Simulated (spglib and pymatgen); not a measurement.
```cif
data_LaTl
_chemical_formula_sum 'La1 Tl1'
_space_group_name_H-M_alt 'Pm-3m'
_space_group_IT_number 221
_space_group_name_Hall '-P 4 2 3'
_cell_length_a 3.97238
_cell_length_b 3.97238
_cell_length_c 3.97238
_cell_angle_alpha 90.000
_cell_angle_beta 90.000
_cell_angle_gamma 90.000
loop_
_atom_site_label
_atom_site_type_symbol
_atom_site_symmetry_multiplicity
_atom_site_Wyckoff_symbol
_atom_site_fract_x
_atom_site_fract_y
_atom_site_fract_z
_atom_site_occupancy
La1 La 1 a 0.00000 0.00000 0.00000 1
Tl1 Tl 1 b 0.50000 0.50000 0.50000 1
```

Task: What layers does a cut along (211) meet, and what is the surface unit cell?

Result: Surface mesh 5.618 Å × 6.880 Å, angle 90.0°, area 38.65 Å². The stacking repeats (up to a lateral shift) every 1.622 Å. Layers (atoms within 0.1 Å grouped), per mesh:

```
layer  height (Å)  atoms  gap to next (Å)
-----  ----------  -----  ---------------
1            0.00  La Tl             1.62
```

The structure is the DFT-relaxed one (GGA, GGA+U or r2SCAN) of Materials Project entry mp-11488. By spglib and pymatgen, symprec 0.01 Å.
